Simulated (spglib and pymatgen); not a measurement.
The cell below is in an arbitrary setting: basis, origin, orientation and order of atoms are not standard.

```xyz
6
Lattice="-6.4407 3.7185 8.9264 2.1469 3.7185 0.0000 -2.1469 3.7185 0.0000" Properties=species:S:1:pos:R:3 pbc="T T T"
As    -5.1439     5.4304     7.1675
As    -2.9970     4.1909     2.7043
Pd    -5.1439     7.9095     7.1675
Pd    -0.8501     5.4304     2.7043
Sr    -2.9970     6.6699     4.9359
Sr    -0.8501     2.9514     0.4727
```

Determine the space group and list the independent atoms.

Hexagonal, point group 6/mmm, Pearson symbol hP6; the primitive cell holds 6 atoms. Sites, in one of the equivalent choices of origin:

Space group P6₃/mmc (No. 194); a = b = 4.294 Å, c = 8.926 Å, α = β = 90.00°, γ = 120.00°

```
atom  site  symmetry       x       y       z
----  ----  --------  ------  ------  ------
Sr      2a      -3m.  0.0000  0.0000  0.0000
As      2d      -6m2  0.6667  0.3333  0.2500
Pd      2c      -6m2  0.3333  0.6667  0.2500
```

Coordinates from mp-9743 of the Materials Project (computed, not measured). Analysis: spglib and pymatgen, 0.01 Å.
